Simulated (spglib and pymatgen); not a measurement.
```cif
data_Co12Ga4Nd12
_chemical_formula_sum 'Nd12 Ga4 Co12'
_space_group_name_H-M_alt 'Cmcm'
_space_group_IT_number 63
_space_group_name_Hall '-C 2c 2'
_cell_length_a 4.21260
_cell_length_b 10.28606
_cell_length_c 13.16921
_cell_angle_alpha 90.000
_cell_angle_beta 90.000
_cell_angle_gamma 90.000
loop_
_atom_site_label
_atom_site_type_symbol
_atom_site_symmetry_multiplicity
_atom_site_Wyckoff_symbol
_atom_site_fract_x
_atom_site_fract_y
_atom_site_fract_z
_atom_site_occupancy
Nd1 Nd 8 f 0.00000 0.20644 0.60177 1
Nd2 Nd 4 c 0.00000 0.50315 0.25000 1
Ga1 Ga 4 b 0.00000 0.50000 0.00000 1
Co1 Co 8 f 0.00000 0.08416 0.09831 1
Co2 Co 4 c 0.00000 0.20125 0.25000 1
```

### Question
Compute the powder pattern for neutron radiation (λ = 1.5401 Å).

### Answer
Simulated powder pattern, neutron, λ = 1.5401 Å (kinematic, ideal powder, no thermal factors, coherent scattering alone; the 30 strongest lines at most, above 1 %, up to 2θ = 90°):

```csv
2θ (°),I/Imax (%),hkl
30.64,56,(113)
32.25,65,(024)
33.67,100,(130)
34.85,24,(040)
35.65,100,(114)
39.58,51,(133)
40.61,31,(043)
41.08,16,(006)
42.89,58,(200)
54.66,52,(224)
55.78,16,(008)
56.40,21,(240)
57.08,47,(154)
57.66,16,(063)
60.54,32,(243)
60.85,16,(064)
60.89,16,(206)
66.76,36,(138)
67.42,50,(170)
72.68,28,(330)
72.84,21,(208)
73.86,31,(314)
74.48,22,(263)
76.34,18,(333)
77.31,23,(264)
77.39,16,(247)
80.03,16,(084)
82.08,18,(176)
83.36,20,(248)
89.49,27,(354)
```

Structure: Materials Project mp-1103877, relaxed with DFT. (spglib and pymatgen; tolerance 0.01 Å.)
